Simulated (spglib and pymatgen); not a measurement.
**Na₂GaNiF₇ in Imma**

Space group Imma (No. 74); a = 7.232 Å, b = 10.350 Å, c = 7.522 Å, α = β = γ = 90.00°

| atom | site | symmetry | x | y | z |
|---|---|---|---|---|---|
| Na | 4c | .2/m. | 0.2500 | 0.2500 | 0.2500 |
| Na | 4a | 2/m.. | 0.0000 | 0.0000 | 0.0000 |
| Ga | 4b | 2/m.. | 0.0000 | 0.0000 | 0.5000 |
| Ni | 4d | .2/m. | 0.2500 | 0.2500 | 0.7500 |
| F | 4e | mm2 | 0.0000 | 0.7500 | 0.1409 |
| F | 8h | m.. | 0.0000 | 0.0887 | 0.2725 |
| F | 16j | 1 | 0.1966 | 0.1152 | 0.5634 |

### Question
Describe the stacking of atomic layers parallel to (001) and the surface mesh of an ideal cut.

### Answer
Surface mesh 7.232 Å × 10.350 Å, angle 90.0°, area 74.85 Å². The stacking repeats (up to a lateral shift) every 3.761 Å. Layers (atoms within 0.1 Å grouped), per mesh:

```tsv
layer	height (Å)	atoms	formal charge	gap to next (Å)
1	0.00	F2	-2	0.17
2	0.17	Na2 Ni2	+6	0.17
3	0.34	F2	-2	0.65
4	0.99	F	-1	0.58
5	1.57	F4	-4	0.48
6	2.05	Ga2 Na2	+8	0.48
7	2.53	F4	-4	0.58
8	3.11	F	-1	0.65
```

With formal charges Na +1, Ga +3, Ni +2, F -1: the layers are charged, but a repeat unit that starts at layer 8 has no dipole, Tasker type II (non-polar for that cut).

The structure is the DFT-relaxed one (GGA, GGA+U or r2SCAN) of Materials Project entry mp-558993. Worked out with spglib and pymatgen to 0.01 Å.
